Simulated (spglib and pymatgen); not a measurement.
Space group F-43m (No. 216); a = b = c = 13.414 Å, α = β = γ = 90.00°

```csv
atom,site,symmetry,x,y,z
Tb,24g,2.mm,0.0614,0.2500,0.2500
Tb,16e,.3m,0.9036,0.9036,0.9036
Tb,24f,2.mm,0.0000,0.0000,0.3111
Cd,16e,.3m,0.6704,0.6704,0.6704
Co,16e,.3m,0.1094,0.1094,0.1094
```

Question: List the spots of the zero-order Laue zone for the beam along [112].

Answer: one of each Friedel pair, out to 0.44 1/Å (kinematic intensities, thin crystal, no double diffraction; above 0.5 % of the strongest):

```
hkl      g (1/Å)  d (Å)  I (%)
-------  -------  -----  -----
1 1 -1     0.129  7.745    1.6
2 2 -2     0.258  3.872    0.9
4 0 -2     0.333  3.000    0.8
0 4 -2     0.333  3.000    0.8
3 3 -3     0.387  2.582    100
4 -4 0     0.422  2.371     85
5 1 -3     0.441  2.267    5.2
5 -3 -1    0.441  2.267    5.2
3 -5 1     0.441  2.267    5.2
1 5 -3     0.441  2.267    5.2
```

Coordinates from mp-570592 of the Materials Project (computed, not measured). Worked out with spglib and pymatgen to 0.01 Å.
